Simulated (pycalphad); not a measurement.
All values are pycalphad results on the COST 507 light-alloy database (1999) (1 atm), not direct measurements. The database dates from 1999; later assessments differ in places, in temperatures and in the compounds included. Amounts are mole fractions of atoms. Kinetics are ignored, which matters at the lower temperatures.

Give the equilibrium state of Al-0.3266Mg-27.32Cu (wt.%) at 352 °C.

fcc, fraction 0.590, with 0.65 Mg, 0.98 Cu wt.%; ALCU_THETA, fraction 0.410, with no Mg, 53.7 Cu wt.%.

Give the equilibrium state of Al-0.3266Mg-27.32Cu (wt.%) at 77 °C.

fcc, fraction 0.583, with 0.02 Mg, 0.01 Cu wt.%; ALCU_THETA, fraction 0.400, with no Mg, 54.1 Cu wt.%; SPHASE, fraction 0.017, with 17.1 Mg, 44.8 Cu wt.%.

Database names, with the compositions (at.%) that they take in these runs: ALCU_THETA: Al 67 Cu 32; SPHASE: Al 50 Mg 25 Cu 25. An entry "none" or "no" means that the model of the phase leaves that element out.
